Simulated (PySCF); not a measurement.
Gas-phase reaction: SnCl₂ + 3 F ⇌ SnF₃ + Cl₂

Method: PySCF energies plus ideal-gas RRHO corrections (1 bar). † marks an energy on the PBE0/def2-TZVP geometry and frequencies. CCSD(T) freezes the core. Open shells (unrestricted): F (multiplicity 2, electronic degeneracy 6), SnF₃ (multiplicity 2); the rest are closed-shell singlets. Spin-orbit splitting is ignored; it lowers the true energy and changes the entropy of F. B3LYP is the form with VWN-RPA correlation. Sn: scalar-relativistic def2 core potential, no spin-orbit coupling. SnF₃: computed as isolated molecules; such fragments, hydroxides, amides, oligomers or adducts are transient or little studied in the gas. CCSD(T) isn't extrapolated to the basis-set limit; its ΔH°(298 K) is -608.8 kJ in def2-SVP and -685.4 kJ in def2-TZVPP. The harmonic model lacks anharmonicity and excited electronic states, which grow with temperature; levels with a mode under 35 cm⁻¹ are left out. Soft modes under 120 cm⁻¹ make the harmonic entropy rough for SnCl₂.

ΔH° and ΔS° at 298 K: B3LYP/def2-TZVP† -705 kJ, -249 J/K; CCSD(T)/def2-SVP† -609 kJ, -249 J/K; HF/def2-TZVP† -331 kJ, -249 J/K.

Question: With the heat capacities included, give log10 K (1 bar) at 500, 1200, 1400, 1800, 2000 K from B3LYP/def2-TZVP†, CCSD(T)/def2-SVP†, HF/def2-TZVP†.

Answer: 
| T (K) | B3LYP/def2-TZVP† | CCSD(T)/def2-SVP† | HF/def2-TZVP† |
|---|---|---|---|
| 500 | 60.6 | 50.5 | 21.5 |
| 1200 | 17.4 | 13.3 | 1.2 |
| 1400 | 13.0 | 9.5 | -0.9 |
| 1800 | 7.2 | 4.4 | -3.7 |
| 2000 | 5.1 | 2.6 | -4.7 |
